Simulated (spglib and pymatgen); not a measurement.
Space group Pnma (No. 62); a = 11.5913 Å, b = 4.3361 Å, c = 9.3518 Å, α = 90.00°, β = 90.00°, γ = 90.00°

```csv
atom,site,symmetry,x,y,z
Sr,4c,.m.,0.1887,0.2500,0.1130
H,4c,.m.,0.1213,0.2500,0.6939
H,4c,.m.,0.1221,0.2500,0.5274
Br,4c,.m.,0.3994,0.2500,0.3868
Br,4c,.m.,0.1159,0.7500,0.3462
O,4c,.m.,0.1735,0.2500,0.6109
```

Task: List the strongest reflections for neutron radiation (λ = 1.5401 Å).

Result: Simulated powder pattern, neutron, λ = 1.5401 Å (kinematic, ideal powder, no thermal factors, coherent scattering alone; the 30 strongest lines at most, above 1 %, up to 2θ = 90°):

```json
[
 {"2θ (°)": "12.15", "I/Imax (%)": "39", "hkl": "(101)"},
 {"2θ (°)": "15.27", "I/Imax (%)": "18", "hkl": "(200)"},
 {"2θ (°)": "17.99", "I/Imax (%)": "24", "hkl": "(201)"},
 {"2θ (°)": "25.63", "I/Imax (%)": "48", "hkl": "(210)"},
 {"2θ (°)": "29.09", "I/Imax (%)": "100", "hkl": "(112)"},
 {"2θ (°)": "29.97", "I/Imax (%)": "93", "hkl": "(302)"},
 {"2θ (°)": "36.56", "I/Imax (%)": "95", "hkl": "(312)"},
 {"2θ (°)": "37.28", "I/Imax (%)": "67", "hkl": "(410)"},
 {"2θ (°)": "38.46", "I/Imax (%)": "68", "hkl": "(004)"},
 {"2θ (°)": "41.61", "I/Imax (%)": "33", "hkl": "(020)+(204)"},
 {"2θ (°)": "50.07", "I/Imax (%)": "27", "hkl": "(404)"},
 {"2θ (°)": "51.75", "I/Imax (%)": "66", "hkl": "(610)"},
 {"2θ (°)": "52.12", "I/Imax (%)": "69", "hkl": "(322)"},
 {"2θ (°)": "54.64", "I/Imax (%)": "54", "hkl": "(414)"},
 {"2θ (°)": "57.95", "I/Imax (%)": "68", "hkl": "(024)"},
 {"2θ (°)": "58.77", "I/Imax (%)": "30", "hkl": "(315)"},
 {"2θ (°)": "59.12", "I/Imax (%)": "65", "hkl": "(702)"},
 {"2θ (°)": "63.90", "I/Imax (%)": "44", "hkl": "(116)"},
 {"2θ (°)": "65.58", "I/Imax (%)": "20", "hkl": "(216)"},
 {"2θ (°)": "66.28", "I/Imax (%)": "20", "hkl": "(614)"},
 {"2θ (°)": "67.08", "I/Imax (%)": "35", "hkl": "(424)"},
 {"2θ (°)": "68.33", "I/Imax (%)": "74", "hkl": "(316)+(132)"},
 {"2θ (°)": "72.62", "I/Imax (%)": "31", "hkl": "(332)"},
 {"2θ (°)": "73.08", "I/Imax (%)": "27", "hkl": "(430)+(506)"},
 {"2θ (°)": "74.87", "I/Imax (%)": "94", "hkl": "(722)"},
 {"2θ (°)": "83.42", "I/Imax (%)": "34", "hkl": "(630)"},
 {"2θ (°)": "85.75", "I/Imax (%)": "30", "hkl": "(434)"},
 {"2θ (°)": "86.89", "I/Imax (%)": "30", "hkl": "(10 1 0)"},
 {"2θ (°)": "87.25", "I/Imax (%)": "27", "hkl": "(227)"},
 {"2θ (°)": "89.21", "I/Imax (%)": "18", "hkl": "(335)"}
]
```

Coordinates from mp-643356 of the Materials Project (computed, not measured). By spglib and pymatgen, symprec 0.01 Å.
